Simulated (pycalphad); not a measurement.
## Phase fractions of Ti-16.96Mo (at.%)

CALPHAD calculation (pycalphad, COST 507 light-alloy database (1999)), 1 atm. The database dates from 1999; later assessments differ in places, in temperatures and in the compounds included. Phase fractions are per mole of atoms. Kinetics are ignored, which matters at the lower temperatures.

```json
[
 {"T (°C)": "1902", "liquid": "1.000", "bcc": "-", "hcp": "-"},
 {"T (°C)": "1752", "liquid": "-", "bcc": "1.000", "hcp": "-"},
 {"T (°C)": "552", "liquid": "-", "bcc": "0.740", "hcp": "0.260"},
 {"T (°C)": "402", "liquid": "-", "bcc": "0.401", "hcp": "0.599"},
 {"T (°C)": "252", "liquid": "-", "bcc": "0.271", "hcp": "0.729"}
]
```
